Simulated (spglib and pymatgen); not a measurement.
Total pair distribution g(r) of the ideal crystal, all pairs weighted alike, broadened by a Gaussian of σ = 0.08 Å:

```tsv
r (Å)	g(r)
2.0	0.00
2.1	0.16
2.2	1.30
2.3	2.19
2.4	0.78
2.5	0.21
2.6	1.05
2.7	1.55
2.8	0.48
2.9	0.03
3.0	0.03
3.1	0.56
3.2	2.05
3.3	1.68
3.4	1.59
3.5	3.72
3.6	2.26
3.7	1.17
3.8	1.61
3.9	0.60
4.0	0.05
4.1	0.07
4.2	0.77
4.3	1.68
4.4	0.80
4.5	0.25
4.6	0.27
4.7	0.09
4.8	0.19
4.9	1.23
5.0	1.78
5.1	0.55
5.2	0.07
5.3	0.33
5.4	1.28
5.5	1.78
5.6	1.67
5.7	1.19
5.8	0.61
5.9	1.43
6.0	2.21
```

Pick the candidate that matches the pair distribution.
A. RbMnF3, Pm-3m (No. 221), a = b = c = 4.2325 Å, α = β = γ = 90.00°
B. Cs3CeF6, Fm-3m (No. 225), a = b = c = 10.1433 Å, α = β = γ = 90.00°
C. Rb3CeF6, Fm-3m (No. 225), a = b = c = 9.9375 Å, α = β = γ = 90.00°
D. Rb2CeO3, C2/m (No. 12), a = 6.3737 Å, b = 10.9997 Å, c = 6.9084 Å, α = γ = 90.00°, β = 108.21°

C, Rb3CeF6, Fm-3m (No. 225), a = b = c = 9.9375 Å, α = β = γ = 90.00°

Other candidates: Rb2CeO3, DFT-relaxed, Materials Project mp-676666; RbMnF3, DFT-relaxed, Materials Project mp-558749; Cs3CeF6, DFT-relaxed, Materials Project mp-632715.

Coordinates from mp-1078913 of the Materials Project (computed, not measured). Worked out with spglib and pymatgen to 0.01 Å.
